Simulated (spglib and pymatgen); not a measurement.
A powder of Yb2CdS4 is cubic.

Simulated powder pattern, Fe Kα, λ = 1.93735 Å (kinematic, ideal powder, no thermal factors, no anomalous dispersion; the 18 strongest lines at most, above 1 %, up to 2θ = 90°):

```csv
2θ (°),I/Imax (%)
17.01,22
27.94,16
32.89,100
34.40,20
39.93,32
43.69,5.2
49.44,6.8
52.66,41
57.75,59
60.67,6.1
65.35,2.9
68.08,14
68.98,11
72.52,7.8
75.12,3.6
79.41,3.6
81.95,25
86.14,10
```

Problem. What lattice and cell parameters give these lines?

Solution. With 1/d² = (h² + k² + l²)/a², the values of sin²θ stand in the ratios 3 : 8 : 11 : 12 : 16 : 19 : 24 : 27 : 32 : 35 : 40 : 43 : 44 : 48 : 51 : 56 : 59 : 64. Centring F, a = b = c = 11.3475 Å, α = β = γ = 90.00°. Lines: 17.01° (111), 27.94° (220), 32.89° (311), 34.40° (222), 39.93° (400), 43.69° (331), 49.44° (422), 52.66° (511)+(333), 57.75° (440), 60.67° (531), 65.35° (620), 68.08° (533), 68.98° (622), 72.52° (444), 75.12° (551)+(711), 79.41° (642), 81.95° (731)+(553), 86.14° (800). The structure behind the pattern has space group Fd-3m, origin choice 1 (No. 227); the lines alone need not fix it.

Coordinates from mp-2959 of the Materials Project (computed, not measured). Worked out with spglib and pymatgen to 0.01 Å.
